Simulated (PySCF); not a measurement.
Gas-phase reaction: GeCl2 + 4 Ge2H6 → 3 Ge3H8 + 2 Cl

Computed with PySCF and rigid-rotor harmonic-oscillator thermochemistry at 1 bar. † marks an energy on the PBE0/def2-TZVP geometry and frequencies; other levels use their own. Open shells (unrestricted): Cl (multiplicity 2); the rest are closed-shell singlets. Spin-orbit splitting is ignored; it lowers the true energy and changes the entropy of Cl. Ge: all electrons, no relativistic terms.

M06-2X/def2-TZVP† gives ΔH°(298 K) = 463 kJ.

Q: What do ωB97X-V/def2-TZVP†, LDA/def2-TZVP†, PBE0/def2-TZVP give?

A: ωB97X-V/def2-TZVP†: 440 kJ; LDA/def2-TZVP†: 512 kJ; PBE0/def2-TZVP: 444 kJ. For scale, ΔH°(298 K) is 463 kJ at this level, 461 kJ at ωB97M-V/def2-TZVP†, and runs from 295 to 512 kJ over the 18 levels computed.
